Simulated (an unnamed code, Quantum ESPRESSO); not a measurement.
# Nb(100) under a row of overlayers, part 3 of 7

Which overlayers raise and which lower the work function of Nb(100), and does electronegativity predict it?

Quantum ESPRESSO 7.5; plane-wave DFT, LDA, GBRV ultrasoft pseudopotentials; geometry by the unnamed code with PAW datasets.

So far. Step 3 (Self-consistent run, clean face): The run needed 50 iterations to bring the estimated error under 1e-07 Ry; the largest force on any atom, held or free, is 1.95 eV/Å. Step 3 (Self-consistent run, clean face): Inside the slab this potential holds the local part of the pseudopotentials, which can be repulsive at the nuclei; only its value in the vacuum has a meaning of its own.

### Step 4. Projections on atomic orbitals, clean face

projwfc.x splits the states by atom and orbital; the spilling says how much the atomic basis misses.

Input file clean.pdos.in:

```
&projwfc
  prefix = 'clean.esm'
  outdir = './out'
  filpdos = 'clean.pdos'
  Emin = -11.924
  Emax = 0.076
  DeltaE = 0.1
  ngauss = 0
  degauss = 0.01
/
```

Started as:

```bash
$ OMP_NUM_THREADS=1 mpirun -n 4 projwfc.x -in clean.pdos.in > clean.pdos.out
```

Numbers of over 12 decimals in the logs are rounded to 6 here.

The program printed:

```text
[banner, memory and clock lines left out]
Program PROJWFC v.7.5 starts

          URL

     ./out/clean.esm.save/

     IMPORTANT: XC functional enforced from input :
     Exchange-correlation= PZ
                           (   1   1   0   0   0   0   0)
     Any further DFT definition will be discarded
     Please, verify this is what you really want

     negative rho (up, down):  4.438E-03 0.000E+00

     Gaussian broadening (read from input): ngauss,degauss=   0    0.010000

     Calling projwave ....
     one sub-group per band group will be used

     linear algebra parallelized on   4 procs

  Problem Sizes
  natomwfc =           65
  nx       =           33
  nbnd     =           40
  nkstot   =           15
  npwx     =         1787
  nkb      =           90

     Atomic states used for projection
     (read from pseudopotential files):

     state #   1: atom   1 (Nb ), wfc  1 (l=0 m= 1)
     state #   2: atom   1 (Nb ), wfc  2 (l=1 m= 1)
     state #   3: atom   1 (Nb ), wfc  2 (l=1 m= 2)
     state #   4: atom   1 (Nb ), wfc  2 (l=1 m= 3)
     state #   5: atom   1 (Nb ), wfc  3 (l=2 m= 1)
     state #   6: atom   1 (Nb ), wfc  3 (l=2 m= 2)
     state #   7: atom   1 (Nb ), wfc  3 (l=2 m= 3)
     state #   8: atom   1 (Nb ), wfc  3 (l=2 m= 4)
     state #   9: atom   1 (Nb ), wfc  3 (l=2 m= 5)
     state #  10: atom   1 (Nb ), wfc  4 (l=0 m= 1)
     state #  11: atom   1 (Nb ), wfc  5 (l=1 m= 1)
     state #  12: atom   1 (Nb ), wfc  5 (l=1 m= 2)
     state #  13: atom   1 (Nb ), wfc  5 (l=1 m= 3)
     state #  14: atom   2 (Nb ), wfc  1 (l=0 m= 1)
     state #  15: atom   2 (Nb ), wfc  2 (l=1 m= 1)
     state #  16: atom   2 (Nb ), wfc  2 (l=1 m= 2)
     state #  17: atom   2 (Nb ), wfc  2 (l=1 m= 3)
     state #  18: atom   2 (Nb ), wfc  3 (l=2 m= 1)
     state #  19: atom   2 (Nb ), wfc  3 (l=2 m= 2)
     state #  20: atom   2 (Nb ), wfc  3 (l=2 m= 3)
     state #  21: atom   2 (Nb ), wfc  3 (l=2 m= 4)
     state #  22: atom   2 (Nb ), wfc  3 (l=2 m= 5)
     state #  23: atom   2 (Nb ), wfc  4 (l=0 m= 1)
     state #  24: atom   2 (Nb ), wfc  5 (l=1 m= 1)
     state #  25: atom   2 (Nb ), wfc  5 (l=1 m= 2)
     state #  26: atom   2 (Nb ), wfc  5 (l=1 m= 3)
     state #  27: atom   3 (Nb ), wfc  1 (l=0 m= 1)
     state #  28: atom   3 (Nb ), wfc  2 (l=1 m= 1)
     state #  29: atom   3 (Nb ), wfc  2 (l=1 m= 2)
     state #  30: atom   3 (Nb ), wfc  2 (l=1 m= 3)
     state #  31: atom   3 (Nb ), wfc  3 (l=2 m= 1)
     state #  32: atom   3 (Nb ), wfc  3 (l=2 m= 2)
     state #  33: atom   3 (Nb ), wfc  3 (l=2 m= 3)
     state #  34: atom   3 (Nb ), wfc  3 (l=2 m= 4)
     state #  35: atom   3 (Nb ), wfc  3 (l=2 m= 5)
     state #  36: atom   3 (Nb ), wfc  4 (l=0 m= 1)
     state #  37: atom   3 (Nb ), wfc  5 (l=1 m= 1)
     state #  38: atom   3 (Nb ), wfc  5 (l=1 m= 2)
     state #  39: atom   3 (Nb ), wfc  5 (l=1 m= 3)
     state #  40: atom   4 (Nb ), wfc  1 (l=0 m= 1)
     state #  41: atom   4 (Nb ), wfc  2 (l=1 m= 1)
     state #  42: atom   4 (Nb ), wfc  2 (l=1 m= 2)
     state #  43: atom   4 (Nb ), wfc  2 (l=1 m= 3)
     state #  44: atom   4 (Nb ), wfc  3 (l=2 m= 1)
     state #  45: atom   4 (Nb ), wfc  3 (l=2 m= 2)
     state #  46: atom   4 (Nb ), wfc  3 (l=2 m= 3)
     state #  47: atom   4 (Nb ), wfc  3 (l=2 m= 4)
     state #  48: atom   4 (Nb ), wfc  3 (l=2 m= 5)
     state #  49: atom   4 (Nb ), wfc  4 (l=0 m= 1)
     state #  50: atom   4 (Nb ), wfc  5 (l=1 m= 1)
     state #  51: atom   4 (Nb ), wfc  5 (l=1 m= 2)
     state #  52: atom   4 (Nb ), wfc  5 (l=1 m= 3)
     state #  53: atom   5 (Nb ), wfc  1 (l=0 m= 1)
     state #  54: atom   5 (Nb ), wfc  2 (l=1 m= 1)
     state #  55: atom   5 (Nb ), wfc  2 (l=1 m= 2)
     state #  56: atom   5 (Nb ), wfc  2 (l=1 m= 3)
     state #  57: atom   5 (Nb ), wfc  3 (l=2 m= 1)
     state #  58: atom   5 (Nb ), wfc  3 (l=2 m= 2)
     state #  59: atom   5 (Nb ), wfc  3 (l=2 m= 3)
     state #  60: atom   5 (Nb ), wfc  3 (l=2 m= 4)
     state #  61: atom   5 (Nb ), wfc  3 (l=2 m= 5)
     state #  62: atom   5 (Nb ), wfc  4 (l=0 m= 1)
     state #  63: atom   5 (Nb ), wfc  5 (l=1 m= 1)
     state #  64: atom   5 (Nb ), wfc  5 (l=1 m= 2)
     state #  65: atom   5 (Nb ), wfc  5 (l=1 m= 3)

[... projections of each state ...]
Lowdin Charges:

     Atom #   1: total charge =  12.8949, s =  2.3058,
     Atom #   1: total charge =  12.8949, p =  6.6166, pz=  2.1360, px=  2.2403, py=  2.2403,
     Atom #   1: total charge =  12.8949, d =  3.9726, dz2=  0.8022, dxz=  0.7808, dyz=  0.7808, dx2-y2=  0.7872, dxy=  0.8216,
     Atom #   2: total charge =  13.0933, s =  2.2060,
     Atom #   2: total charge =  13.0933, p =  6.8084, pz=  2.2744, px=  2.2670, py=  2.2670,
     Atom #   2: total charge =  13.0933, d =  4.0789, dz2=  0.7071, dxz=  0.9001, dyz=  0.9001, dx2-y2=  0.6717, dxy=  0.8998,
     Atom #   3: total charge =  12.9664, s =  2.1811,
     Atom #   3: total charge =  12.9664, p =  6.7250, pz=  2.2596, px=  2.2327, py=  2.2327,
     Atom #   3: total charge =  12.9664, d =  4.0603, dz2=  0.6859, dxz=  0.8617, dyz=  0.8617, dx2-y2=  0.7802, dxy=  0.8708,
     Atom #   4: total charge =  13.1244, s =  2.1995,
     Atom #   4: total charge =  13.1244, p =  6.7823, pz=  2.2626, px=  2.2598, py=  2.2598,
     Atom #   4: total charge =  13.1244, d =  4.1426, dz2=  0.7174, dxz=  0.9120, dyz=  0.9120, dx2-y2=  0.6761, dxy=  0.9251,
     Atom #   5: total charge =  12.8796, s =  2.2899,
     Atom #   5: total charge =  12.8796, p =  6.5784, pz=  2.1226, px=  2.2279, py=  2.2279,
     Atom #   5: total charge =  12.8796, d =  4.0113, dz2=  0.8058, dxz=  0.7608, dyz=  0.7608, dx2-y2=  0.7805, dxy=  0.9034,
     Spilling Parameter:   0.0006

Note: The following floating-point exceptions are signalling: IEEE_DIVIDE_BY_ZERO IEEE_UNDERFLOW_FLAG
Note: The following floating-point exceptions are signalling: IEEE_DIVIDE_BY_ZERO IEEE_UNDERFLOW_FLAG
Note: The following floating-point exceptions are signalling: IEEE_DIVIDE_BY_ZERO IEEE_UNDERFLOW_FLAG
Note: The following floating-point exceptions are signalling: IEEE_DIVIDE_BY_ZERO IEEE_UNDERFLOW_FLAG
```

This step gave:

- spilling of the projection: 6.00e-4

Projected DOS an atom over height of the atomic layer and energy from the Fermi level. Columns are the atomic layers from the bottom up.

Ten even steps from '_' (0.00 states/eV) to '@' (2.38 states/eV), each cell a mean:
```
##::--::##
@@------@@
@@--::--##
##++++==**
##++++==##
##++******
**##**##**
==++==++==
++**++++++
==++==++==
::==**++--
....::::..
__________
__________
__________
__________
__________
__________
__________
__________
__________
__________
```
Columns: height of the atomic layer (Å) from -3.22 to 3.22 (not evenly spaced); rows upwards: energy from the Fermi level (eV) from -8.00 to 1.10.

The atomic orbitals miss 0.1 % of the occupied states; for empty states the projections can miss much more.

### Step 5. Geometry from the unnamed code, Si overlayer

Level of this step: plane-wave DFT, PBE, unnamed-code PAW (unnamed code).

System of this step: Nb(100), 5 layers, one monolayer of Si on hollow sites. The cell holds 6 atoms: 5 Nb and 1 Si. Cell: a = 3.300 Å, b = 3.300 Å, c = 25.600 Å, α = 90.0°, β = 90.0°, γ = 90.0°. It derives from Nb. Vacuum lies along c.

Input file input.yaml:

```yaml
crystal:
  lattice:
    - [3.3, 0.0, 0.0]
    - [0.0, 3.3, 0.0]
    - [0.0, 0.0, 25.6]
  atoms:
    - { symbol: Nb, position: [0.0, 0.0, 0.32421875] }
    - { symbol: Nb, position: [0.5, 0.5, 0.388671875] }
    - { symbol: Nb, position: [0.0, 0.0, 0.453125] }
    - { symbol: Nb, position: [0.5, 0.5, 0.517578125] }
    - { symbol: Nb, position: [0.0, 0.0, 0.58203125] }
    - { symbol: Si, position: [0.5, 0.5, 0.6388735633] }
kpoints:
  mp_grid: { grid: [8, 8, 1] }
hamiltonian:
  xc: pbe
scf:
  occupations: { method: fermi_dirac, width: 0.1 }
  convergence: { dr2_threshold: 1.0e-08 }
efield:
  axis: 3
  dipole_correction: true
  ramp_position: 0.97
  ramp_width: 0.04
relax:
  f_tol: 0.01
  constraints: [{ sites: [0, 1, 2] }]
output:
  write_potential: true
  write_density: true
  volumetric_format: npy
```

Started as:

```bash
$ dft run input.yaml --threads 4 --pin off --max-ram 8192MiB --backend cpu --events-out ev --progress --plain --runs-dir out
```

The program printed:

```text
[...]
Crystal: 6 atoms, lattice volume = 278.784 Å³
Basis set: ecut = 420 eV, 5549 PW (Γ), exchange–correlation on 48×48×360 points (8 copies of the dense FFT grid, shifted against one another)
Bands: 42, of which v1, the nominal top of the filled ones, is band 35 counted from 1 (34 counted from 0)
Symmetry: 8 space group operations
[...]
F+E_penalty+E_count = -23395.42420703 eV   max|allowed force component| = 5.288e-3 eV/Å
  atoms:
    - { symbol: Nb, position: [0.0, 0.0, 0.32421875] }
    - { symbol: Nb, position: [0.5, 0.5, 0.388672] }
    - { symbol: Nb, position: [0.0, 0.0, 0.453125] }
    - { symbol: Nb, position: [0.5, 0.5, 0.518121] }
    - { symbol: Nb, position: [0, 0.0, 0.584200] }
    - { symbol: Si, position: [0.5, 0.5, 0.626223] }
[key lines of the parts left out:]
SCF converged after 7 iterations
Free energy (F): -23395.424207 eV
Fermi energy:    3.819747 eV
Dipole field:    D = -0.029895 V/Å  (p = -0.046058 e·Å, saw-weighted, corrected)
Work function:   Φ+ = 4.4916 eV   Φ− = 3.7262 eV
```

Wall time 20 s (4 threads); peak memory 0.64 GiB; 78 s of CPU time.

Relaxation path:

| step | energy less that of the first step (eV) | largest force component (eV/Å) |
| --- | --- | --- |
| 1 | 0.0000 | 1.5531 |
| 2 | -0.2656 | 0.7190 |
| 3 | -0.3136 | 0.2274 |
| 4 | -0.3190 | 0.0441 |
| 5 | -0.3192 | 0.0053 |

Forces are held to the 8 operations that the run works with; a distortion that breaks them can't arise in this run.

The atoms that moved most (Å):

| atom | dx | dy | dz | length |
| --- | --- | --- | --- | --- |
| Si6 | 0.000 | 0.000 | -0.324 | 0.324 |
| Nb5 | 0.000 | 0.000 | 0.056 | 0.056 |
| Nb4 | 0.000 | 0.000 | 0.014 | 0.014 |

The relaxation lowers the energy by 53 meV an atom. Held were the atoms numbered 1, 2 and 3; the forces quoted are those on the free ones.

Numbers from this step:

```
free energy                     : -23395.4242 eV
energy at zero smearing         : -23395.3081 eV
smearing term TS                : 0.2322 eV
Fermi energy                    : 3.820 eV
work function of the upper face : 4.492 eV
work function of the lower face : 3.726 eV
dipole along the normal         : -0.04606 e·Å
```

(Continued in part 4 of 7.)

[Logs are printed without paths, hosts, clocks, repeated set-up lines and the standing remarks that a program may print on its own settings, such as how far it seeks lower states.]

[Hosts, paths, dates, database ids (printed as entryN), source tags and the programs' standing remarks are cut or masked in the printed files.]

[Maps of the electrostatic potential energy from the unnamed code leave out the sawtooth potential of an applied field or a dipole correction, so their vacuum need not be flat; planar profiles and work functions include it.]
